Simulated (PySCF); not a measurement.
Gas-phase reaction: CuBr + H2 ⇌ CuH + HBr

Computed with PySCF and rigid-rotor harmonic-oscillator thermochemistry at 1 bar. † marks an energy on the PBE0/def2-TZVP geometry and frequencies; other levels use their own. MP2 freezes the core. 6-31G* has spherical d functions here. All species are closed-shell singlets. B3LYP is the form with VWN-RPA correlation. Br, Cu: all electrons, no relativistic terms. MP2 isn't extrapolated to the basis-set limit.

LDA/def2-TZVP† gives ΔH°(298 K) = 100 kJ.

**Question.** What do PBE0/def2-QZVP†, MP2/def2-TZVPP†, B3LYP/6-31G* give?

**Answer.** PBE0/def2-QZVP†: 129 kJ; MP2/def2-TZVPP†: 133 kJ; B3LYP/6-31G*: 166 kJ. For scale, ΔH°(298 K) is 100 kJ at this level, 131 kJ at ωB97M-V/def2-TZVP†, and runs from -4 to 210 kJ over the 20 levels computed.
